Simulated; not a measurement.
**Li2NbOF5 (Cm): the host for defect calculations**

Before any defect goes in: Li2NbOF5 (Cm) at rest, and how it screens a charge.

Main program and level: unnamed code; plane-wave PAW DFT, r2SCAN; relaxation of the host's cell and atoms; PAW set soft_1, in the first sound run; inputs show where later runs differ.

### Step 1. The structure

The structure is monoclinic, space group Cm (No. 8). Conventional cell: a = 5.041 Å, b = 8.714 Å, c = 4.652 Å, α = 90.00°, β = 90.70°, γ = 90.00°. Nearest to Li lie 5 F at 2.00 to 2.13 Å and 1 O at 2.07 Å. Nb has 1 O at 1.78 Å and 5 F at 2.00 to 2.15 Å nearest. Nearest to O lie 1 Nb at 1.78 Å and 2 Li at 2.07 Å. Nearest to F lie 2 Li at 2.00 Å and 1 Nb at 2.15 Å. Nearest to F lie 1 Nb at 2.00 Å and 2 Li at 2.08 to 2.13 Å. F has 1 Nb at 2.00 Å and 2 Li at 2.06 to 2.10 Å nearest. Farther neighbours and most contacts between anions are not listed.

### Step 2. Host cell relaxation

Cell and atoms are relaxed together, until forces and stress fall under their thresholds.

cell/input.yaml

```yaml
crystal:
  lattice:
    - [2.520435, -4.3568, 0.0]
    - [2.520435, 4.3568, 0.0]
    - [-0.057084, 0.0, 4.651158]
  atoms:
    - { symbol: Li, position: [0.342151, 0.66413, 0.503488] }
    - { symbol: Li, position: [0.66413, 0.342151, 0.503488] }
    - { symbol: Nb, position: [0.024778, 0.024778, 0.018489] }
    - { symbol: O, position: [0.311577, 0.311577, 0.246515] }
    - { symbol: F, position: [0.677604, 0.677604, 0.745278] }
    - { symbol: F, position: [0.674479, 0.996627, 0.244049] }
    - { symbol: F, position: [0.992797, 0.315834, 0.747326] }
    - { symbol: F, position: [0.315834, 0.992797, 0.747326] }
    - { symbol: F, position: [0.996627, 0.674479, 0.244049] }
basis:
  ecutwfc: 500
  xc_grid: 2
hamiltonian:
  xc: r2scan
  pseudopotentials: { kind: paw, paw: { folder: soft_1 } }
kpoints:
  mp_grid: { grid: [7, 7, 6] }
scf:
  occupations: { method: fixed }
  max_iter: 100
relax:
  f_tol: 0.005
  max_steps: 60
  cell: {}
output:
  forces: true
  stress: true
checkpoint:
  write: "../cell.run"
  compress: false
  write_wavefunctions: false
  write_every: 100000
```

Command:

```console
$ dft run input.yaml --threads 4 --pin off --max-ram 15073MiB --backend cpu --events-out ev --progress --plain --runs-dir out
```

Numbers of over 12 decimals in the logs are rounded to 6 here.

The log of the run:

```text
[... repeated set-up lines and file paths are left out, and long positions are rounded to six places ...]
Engine: dft, aarch64-unknown-linux-gnu
Pseudopotentials: kind: paw
Pseudopotential: Li, paw, valence charge 3, recommended cutoff 500 eV (meta_gga), soft_1/Li.paw
Pseudopotential: Nb, paw, valence charge 13, recommended cutoff 500 eV (meta_gga), soft_1/Nb.paw
Pseudopotential: O, paw, valence charge 6, recommended cutoff 500 eV (meta_gga), soft_1/O.paw
Pseudopotential: F, paw, valence charge 7, recommended cutoff 500 eV (meta_gga), soft_1/F.paw
Functional definition: r2SCAN
  parameter k0 = 0.174
  parameter k1 = 0.065
  parameter a1 = 4.9479
  exchange = r2scan_x(k0 = k0, k1 = k1, a1 = a1)
  correlation = r2scan_c
Crystal: 9 atoms, lattice volume = 102.149 Å³
Basis set: ecut = 500 eV, 2591 PW (Γ), exchange–correlation on 80×80×72 points (8 copies of the dense FFT grid, shifted against one another)
Bands: 39, of which v1, the nominal top of the filled ones, is band 30 counted from 1 (29 counted from 0)
Symmetry: 2 space group operations
Space group: Cm (ITA 8), of the structure as read, at distance tolerance 4.7e-5 Å
k-points: 88 of 294 (time reversal used)
Non-local potential: Li, projectors of the file, l = 0: 3, l = 1: 2, l = 2: 1
Non-local potential: Nb, projectors of the file, l = 0: 3, l = 1: 2, l = 2: 2, l = 3: 1
Non-local potential: O, projectors of the file, l = 0: 2, l = 1: 2, l = 2: 1
Non-local potential: F, projectors of the file, l = 0: 2, l = 1: 2, l = 2: 1
PAW form: soft (Blöchl's): semilocal exchange-correlation on the pseudo side does not see the compensation charge
PAW frozen core: Nb, regenerated for the run's functional (the file was generated under x = pbe(κ = 0.804, μ = 0.219515), c = pbe(β = 0.066725))
PAW frozen core: O, regenerated for the run's functional (the file was generated under x = pbe(κ = 0.804, μ = 0.219515), c = pbe(β = 0.066725))
PAW frozen core: F, regenerated for the run's functional (the file was generated under x = pbe(κ = 0.804, μ = 0.219515), c = pbe(β = 0.066725))
PAW one-centre angular grid: Li, 302 points (default); XC on 295 of its mesh's 2161 points in the sphere
PAW one-centre angular grid: Nb, 590 points (default); XC on 160 Gauss nodes
PAW one-centre angular grid: O, 302 points (default); XC on 160 Gauss nodes
PAW one-centre angular grid: F, 302 points (default); XC on 160 Gauss nodes
Initial density: superposition of atomic densities (chi_scale 0.1, normalization cell, long waves kept (reshape's long-wave potential 0.04 eV rms))
Initial wavefunctions: pseudopotential atomic-orbital guess
Functional: x = r2scan, c = r2scan; τ floored in thin density (d = 2e-4 eV/Å³)
SCF iter   1: F=—  HF=-9605.633769 eV  |F-HF|=—  |Δ(HF+E_count)|=         —  Δρ=1.06e-1  dr2=1.27e1  dr2_τ=7.83e-1  ethr=3.10e-3  ⟨swp⟩=4.0  Hψ=12044  notcnv=0  defer=528
preconditioner: auto → Resta (q_TF=auto, 2.497 Å⁻¹)  ε∞=3.6  [insulator: Δε(μ)=4.402 eV  Ē_g=15.654 eV  n_scr=26 (ndim 8)  ℏωp=25.5 eV  f_vac=0.004  ε∞_Penn≈3.6]
SCF iter   2: F=—  HF=-9603.261907 eV  |F-HF|=—  |Δ(HF+E_count)|=    2.37e0  Δρ=5.17e-2  dr2=1.55e0  dr2_τ=4.76e-1  ethr=3.10e-3  ⟨swp⟩=3.0  Hψ=6477  notcnv=0  defer=454
SCF iter   3: F=—  HF=-9603.261698 eV  |F-HF|=—  |Δ(HF+E_count)|=   2.09e-4  Δρ=2.19e-2  dr2=5.95e-1  dr2_τ=2.43e-2  ethr=2.59e-3  ⟨swp⟩=2.0  Hψ=5991  notcnv=0  defer=436
automatic band count: iteration 3 solves 38 bands in place of 39: the levels show a gap, and the empty bands left out lie too high to hold charge; the band table lists the bands solved (type scf.n_extra_bands for more)
SCF iter   4: F=—  HF=-9603.309987 eV  |F-HF|=—  |Δ(HF+E_count)|=   4.83e-2  Δρ=1.86e-2  dr2=3.33e-1  dr2_τ=4.56e-2  ethr=9.91e-4  ⟨swp⟩=2.3  Hψ=4987  notcnv=0  defer=354
automatic band count: iteration 4 solves 37 bands in place of 38: the levels show a gap, and the empty bands left out lie too high to hold charge; the band table lists the bands solved (type scf.n_extra_bands for more)
SCF iter   5: F=—  HF=-9603.252823 eV  |F-HF|=—  |Δ(HF+E_count)|=   5.72e-2  Δρ=5.44e-3  dr2=3.62e-2  dr2_τ=1.56e-3  ethr=5.56e-4  ⟨swp⟩=2.0  Hψ=4224  notcnv=0  defer=352
SCF iter   6: F=—  HF=-9603.248260 eV  |F-HF|=—  |Δ(HF+E_count)|=   4.56e-3  Δρ=1.17e-3  dr2=1.47e-3  dr2_τ=8.11e-5  ethr=6.03e-5  ⟨swp⟩=2.4  Hψ=4333  notcnv=0  defer=348
automatic band count: iteration 6 solves 36 bands in place of 37: the levels show a gap, and the empty bands left out lie too high to hold charge; the band table lists the bands solved (type scf.n_extra_bands for more)
SCF iter   7: F=—  HF=-9603.248720 eV  |F-HF|=—  |Δ(HF+E_count)|=   4.59e-4  Δρ=3.83e-4  dr2=2.27e-4  dr2_τ=1.47e-5  ethr=2.44e-6  ⟨swp⟩=2.1  Hψ=5350  notcnv=0  defer=352
SCF iter   8: F=—  HF=-9603.248699 eV  |F-HF|=—  |Δ(HF+E_count)|=   2.05e-5  Δρ=1.10e-4  dr2=7.50e-6  dr2_τ=6.43e-7  ethr=3.78e-7  ⟨swp⟩=2.4  Hψ=4019  notcnv=0  defer=67
SCF iter   9: F=—  HF=-9603.248704 eV  |F-HF|=—  |Δ(HF+E_count)|=   4.69e-6  Δρ=4.56e-5  dr2=2.44e-6  dr2_τ=1.46e-7  ethr=1.25e-8  ⟨swp⟩=2.0  Hψ=4996  notcnv=0  defer=54
SCF iter  10: F=-9603.248703 eV  HF=-9603.248703 eV  |F-HF|=2.24e-9  |Δ(HF+E_count)|=   3.20e-7  Δρ=6.25e-6  dr2=5.10e-8  dr2_τ=2.50e-9  ethr=1.67e-10  ⟨swp⟩=3.1  Hψ=12711  notcnv=0
SCF 1 converged in 10 iterations: F = -9603.248703 eV  dr2 = 5.10e-8
  greatest PAW one-centre occupation: 1.001 electrons in one spin orbital (limit 2), on the Nb atom at site 2 (counted from 0), in its partial waves of l = 0
relax step   1: F+E_penalty+E_count = -9603.24870339 eV  Δ(F+E_penalty+E_count) = +0.000e0 eV  max|allowed force component| = 1.475e0 eV/Å  Δτ_max = 0.0000 Å  P = -7.494 GPa  Ω = 102.149 Å³  (10 SCF iters, dr2 threshold 1.00e-7 eV, accepted)
[... the SCF cycles and remarks between the steps are left out from here to the last step ...]
relax step   2: F+E_penalty+E_count = -9603.39165640 eV  Δ(F+E_penalty+E_count) = -1.430e-1 eV  max|allowed force component| = 1.902e-1 eV/Å  Δτ_max = 0.0269 Å  P = -0.780 GPa  Ω = 98.297 Å³  energy of the carried Pulay correction = +3.661e-3 eV  (7 SCF iters, dr2 threshold 9.00e-7 eV, accepted)
relax step   3: F+E_penalty+E_count = -9603.40346664 eV  Δ(F+E_penalty+E_count) = -1.181e-2 eV  max|allowed force component| = 1.075e-1 eV/Å  Δτ_max = 0.0118 Å  P = -0.230 GPa  Ω = 97.049 Å³  energy of the carried Pulay correction = +4.898e-3 eV  (6 SCF iters, dr2 threshold 9.00e-7 eV, accepted)
relax step   4: F+E_penalty+E_count = -9603.40781917 eV  Δ(F+E_penalty+E_count) = -4.353e-3 eV  max|allowed force component| = 3.847e-2 eV/Å  Δτ_max = 0.0136 Å  P = +0.073 GPa  Ω = 96.052 Å³  energy of the carried Pulay correction = +5.907e-3 eV  (6 SCF iters, dr2 threshold 7.22e-7 eV, accepted)
relax step   5: F+E_penalty+E_count = -9603.40716208 eV  Δ(F+E_penalty+E_count) = +6.571e-4 eV  max|allowed force component| = 1.647e-1 eV/Å  Δτ_max = 0.0114 Å  P = -0.155 GPa  Ω = 96.431 Å³  energy of the carried Pulay correction = +5.521e-3 eV  (7 SCF iters, dr2 threshold 9.25e-8 eV, rejected (line search))
relax step   6: F+E_penalty+E_count = -9603.40809949 eV  Δ(F+E_penalty+E_count) = -2.803e-4 eV  max|allowed force component| = 2.418e-2 eV/Å  Δτ_max = 0.0057 Å  P = +0.033 GPa  Ω = 96.181 Å³  energy of the carried Pulay correction = +5.776e-3 eV  (10 SCF iters, accepted)
relax step   7: F+E_penalty+E_count = -9603.40810489 eV  Δ(F+E_penalty+E_count) = -5.403e-6 eV  max|allowed force component| = 2.288e-3 eV/Å  Δτ_max = 0.0040 Å  P = -0.002 GPa  Ω = 96.270 Å³  energy of the carried Pulay correction = +5.685e-3 eV  (6 SCF iters, dr2 threshold 3.66e-8 eV, accepted)
Initial wavefunctions: pseudopotential atomic-orbital guess (no wavefunctions were taken with the density)
iter 1 solved again at ethr=2.26e-7 eV; its pass at ethr=3.10e-3 eV (dr2=1.36e-4 eV) is discarded
SCF iter   1: F=—  HF=-9603.401602 eV  |F-HF|=—  |Δ(HF+E_count)|=         —  Δρ=3.13e-4  dr2=9.49e-6  dr2_τ=3.62e-5  ethr=2.26e-7  ⟨swp⟩=3.0  Hψ=20314  notcnv=0  defer=616
SCF iter   2: F=—  HF=-9603.401618 eV  |F-HF|=—  |Δ(HF+E_count)|=   1.59e-5  Δρ=1.57e-4  dr2=2.84e-6  dr2_τ=3.87e-6  ethr=1.58e-8  ⟨swp⟩=2.4  Hψ=5397  notcnv=0  defer=507
SCF iter   3: F=—  HF=-9603.401628 eV  |F-HF|=—  |Δ(HF+E_count)|=   9.75e-6  Δρ=4.25e-5  dr2=6.37e-7  dr2_τ=2.15e-7  ethr=4.73e-9  ⟨swp⟩=2.0  Hψ=5000  notcnv=0  defer=310
SCF iter   4: F=—  HF=-9603.401628 eV  |F-HF|=—  |Δ(HF+E_count)|=   1.69e-8  Δρ=5.40e-6  dr2=1.57e-8  dr2_τ=3.82e-9  ethr=1.06e-9  ⟨swp⟩=2.0  Hψ=4461  notcnv=0  defer=311
SCF iter   5: F=—  HF=-9603.401628 eV  |F-HF|=—  |Δ(HF+E_count)|=   2.38e-9  Δρ=2.35e-6  dr2=4.52e-9  dr2_τ=7.57e-10  ethr=2.61e-11  ⟨swp⟩=2.0  Hψ=4823  notcnv=0  defer=311
SCF iter   6: F=—  HF=-9603.401628 eV  |F-HF|=—  |Δ(HF+E_count)|=  9.46e-11  Δρ=6.07e-7  dr2=2.15e-10  dr2_τ=3.21e-11  ethr=7.53e-12  ⟨swp⟩=2.0  Hψ=4523  notcnv=0  defer=311
SCF iter   7: F=-9603.401628 eV  HF=-9603.401628 eV  |F-HF|=2.73e-11  |Δ(HF+E_count)|=  1.98e-10  Δρ=2.57e-7  dr2=4.52e-11  dr2_τ=3.50e-12  ethr=1.00e-12  ⟨swp⟩=4.0  Hψ=11440  notcnv=0
SCF 8 converged in 7 iterations: F = -9603.401628 eV  dr2 = 4.52e-11
relax step   8: F+E_penalty+E_count = -9603.40162780 eV  Δ(F+E_penalty+E_count) = +6.477e-3 eV  max|allowed force component| = 2.762e-3 eV/Å  Δτ_max = 0.0000 Å  P = +0.036 GPa  Ω = 96.270 Å³  stress off target by 4.37e-2 GPa  SCF on the basis re-selected at this cell (its energy is not comparable with the rows above)  (7 SCF iters)
basis re-selected at this cell: Δ(F+E_penalty+E_count) = +6.477e-3 eV, ΔP = +0.038 GPa vs the last step (what re-selecting the basis moved, of the pressure what is left beyond the Pulay correction that the steps carried, after the strain that the cell walked [...]
SCF converged after 7 iterations
Free energy (F): -9603.401628 eV
Harris-Foulkes:  -9603.401628 eV  (|F-HF|=2.73e-11)
Internal energy: -9603.401628 eV  (E = F + TS)
E sigma→0 (E₀):  -9603.401628 eV
Fermi energy:    2.656523 eV
--- Per-component energies (eV) ---
  E_band       = -641.959837
  E_kinetic    = 1570.079810
  E_local      = -4573.171809  (includes V_loc(G=0)·N_el)
  E_nonlocal   = 534.037916
  E_hartree    = 1630.476278
  E_xc         = -631.558489
  E_vxc        = -912.508665  (∫ρ·V_xc dr)
  E_paw        = -4349.042846  (= ΣΔE_a)
  E_vpaw       = -585.155795  (= ΣTr[D̂ρ^β])
  E_aug_tail   = 0.001971  (compensation charges beyond the density's cutoff)
  E_vtau       = 63.804199  (kinetic-family band-sum trace: ∫τ·v_τ [+ j·A + Jᵃ·Aᵃ] dr)
  E_ewald      = -3783.843129
  E_core_change = -0.381330  (= ΣΔE_core)
  E_smearing   = -0.000000  (= −TS)
  E_closure    = 0.000000  (closes the sum)
  Σ components = -9603.401628   (vs F -9603.401628, Δ=0.00e0)
--- Forces (eV/Å), atoms counted from 1 ---
  atom   1  Li     0.00108177     0.00057798     0.00075337
  atom   2  Li     0.00108177    -0.00057798     0.00075337
  atom   3  Nb    -0.00248827    -0.00000000    -0.00182882
  atom   4  O     -0.00011795    -0.00000000     0.00022421
  atom   5  F      0.00155890     0.00000000     0.00061277
  atom   6  F      0.00014010    -0.00018739     0.00057707
  atom   7  F      0.00053296    -0.00057094    -0.00089217
  atom   8  F      0.00053296     0.00057094    -0.00089217
  atom   9  F      0.00014010     0.00018739     0.00057707
  max |Σ_I F_I| component: 2.46e-3 eV/Å
--- Stress (GPa, compression-positive) ---
        0.031458      -0.000000       0.007800
       -0.000000       0.038572      -0.000000
        0.007799      -0.000000       0.038740
  P = ⅓ Tr σ = 0.0363 GPa (0.363 kbar)
--- Relaxed structure (7 steps of the walk, 6 accepted, 1 SCFs on fresh bases) ---
  F+E_penalty+E_count = -9603.40162780 eV   max|allowed force component| = 2.762e-3 eV/Å   (the final SCF, on the basis selected at the relaxed cell)
  cell:  # Å, volume = 96.2701 Å³
    - [2.472340, -4.274761, -0.0013469]
    - [2.472340, 4.274761, -0.0013469]
    - [-0.058480, 0.0, 4.554540]
  atoms:
    - { symbol: Li, position: [0.346769, 0.665569, 0.507243] }
    - { symbol: Li, position: [0.665569, 0.346769, 0.507243] }
    - { symbol: Nb, position: [0.025976, 0.025976, 0.020651] }
    - { symbol: O, position: [0.311805, 0.311805, 0.247217] }
    - { symbol: F, position: [0.678785, 0.678785, 0.743099] }
    - { symbol: F, position: [0.671990, 0.994927, 0.241689] }
    - { symbol: F, position: [0.990867, 0.313290, 0.745589] }
    - { symbol: F, position: [0.313290, 0.990867, 0.745589] }
    - { symbol: F, position: [0.994927, 0.671990, 0.241689] }
```

It took 95 s on 4 threads of Arm Neoverse V2, shared host; peak memory 0.68 GiB.

Relaxation path:

| step | energy less that of the first step (eV) | largest force component (eV/Å) | pressure (GPa) | volume (Å³) |
| --- | --- | --- | --- | --- |
| 1 | 0.0000 | 1.4754 | -7.49 | 102.15 |
| 2 | -0.1430 | 0.1902 | -0.78 | 98.30 |
| 3 | -0.1548 | 0.1075 | -0.23 | 97.05 |
| 4 | -0.1591 | 0.0385 | 0.07 | 96.05 |
| 5 | -0.1585 | 0.1647 | -0.16 | 96.43 |
| 6 | -0.1594 | 0.0242 | 0.03 | 96.18 |
| 7 | -0.1594 | 0.0023 | 0.00 | 96.27 |
| 8* | -0.1529 | 0.0028 | 0.04 | 96.27 |

Relaxation steps marked * repeat the geometry before them on a plane-wave basis chosen anew for their cell, so energy and pressure can jump there. Relaxation step 5 was tried and not accepted.

The run keeps the 2 symmetry operations that it works with, so distortions that break them were not tested.

| cell as run | before | after | change |
| --- | --- | --- | --- |
| a (Å) | 5.033 | 4.938 | -1.9 % |
| b (Å) | 5.033 | 4.938 | -1.9 % |
| c (Å) | 4.652 | 4.555 | -2.1 % |
| α (°) | 90.35 | 90.38 | +0.0 % |
| β (°) | 90.35 | 90.38 | +0.0 % |
| γ (°) | 119.90 | 119.91 | +0.0 % |
| volume (Å³/atom) | 11.35 | 10.70 | -5.8 % |

The atoms that moved most (Å, as changes of fractional coordinates times the final cell):

| atom | dx | dy | dz | length |
| --- | --- | --- | --- | --- |
| Li1 | 0.015 | -0.014 | 0.017 | 0.026 |
| Li2 | 0.015 | 0.014 | 0.017 | 0.026 |
| F6 | -0.010 | 0.003 | -0.011 | 0.015 |
| F9 | -0.010 | -0.003 | -0.011 | 0.015 |
| F8 | -0.011 | 0.003 | -0.008 | 0.014 |
| F7 | -0.011 | -0.003 | -0.008 | 0.014 |
| F5 | 0.006 | 0.000 | -0.010 | 0.012 |
| Nb3 | 0.006 | 0.000 | 0.010 | 0.011 |

Numbers from this step:

```yaml
pressure: 0.03626 GPa
```

The relaxation ends with a largest force component of 0.0028 eV/Å and a pressure of 0.04 GPa.

(Part 1 of 3 ends here.)

[Logs are printed without paths, hosts, clocks, repeated set-up lines and the standing remarks that a program may print on its own settings, such as how far it seeks lower states.]

[Hosts, paths, dates, database ids (printed as entryN), source tags and the programs' standing remarks are cut or masked in the printed files.]

[Runs of the host that timed out are not shown.]

[For some hosts the program warned that the k-mesh of the response run may be too coarse for force constants and the static dielectric constant; such warnings are not always shown.]
